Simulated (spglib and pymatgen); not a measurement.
```cif
data_Sn12Y4
_chemical_formula_sum 'Y4 Sn12'
_space_group_name_H-M_alt 'Amm2'
_space_group_IT_number 38
_space_group_name_Hall 'A 2 -2'
_cell_length_a 4.43955
_cell_length_b 4.45275
_cell_length_c 22.27516
_cell_angle_alpha 90.000
_cell_angle_beta 90.000
_cell_angle_gamma 90.000
loop_
_space_group_symop_operation_xyz
  'x, y, z'
  '-x, -y, z'
  '-x, y, z'
  'x, -y, z'
  'x, y+1/2, z+1/2'
  '-x, -y+1/2, z+1/2'
  '-x, y+1/2, z+1/2'
  'x, -y+1/2, z+1/2'
loop_
_atom_site_label
_atom_site_type_symbol
_atom_site_symmetry_multiplicity
_atom_site_Wyckoff_symbol
_atom_site_fract_x
_atom_site_fract_y
_atom_site_fract_z
_atom_site_occupancy
Y1 Y 2 b 0.50000 0.50000 0.98340 1
Y2 Y 2 a 0.00000 0.00000 0.21170 1
Sn1 Sn 2 b 0.50000 0.50000 0.59990 1
Sn2 Sn 2 b 0.50000 0.50000 0.22990 1
Sn3 Sn 2 b 0.50000 0.50000 0.36520 1
Sn4 Sn 2 a 0.00000 0.00000 0.97410 1
Sn5 Sn 2 a 0.00000 0.00000 0.36300 1
Sn6 Sn 2 a 0.00000 0.00000 0.59870 1
```

Q: How many optical modes are there at Γ, of which symmetry, and which show in IR and Raman spectra?

A: Point group mm2, 8 atoms in the primitive cell, 24 modes. Γ = 8A1 + 8B1 + 8B2. Acoustic: A1 + B1 + B2. IR active: 7A1 + 7B1 + 7B2. Raman active: 7A1 + 7B1 + 7B2. Silent: none. (Labels as in phonopy's character tables, standard setting.)

Structure: Materials Project mp-1080522, relaxed with DFT. Worked out with spglib and pymatgen to 0.01 Å.
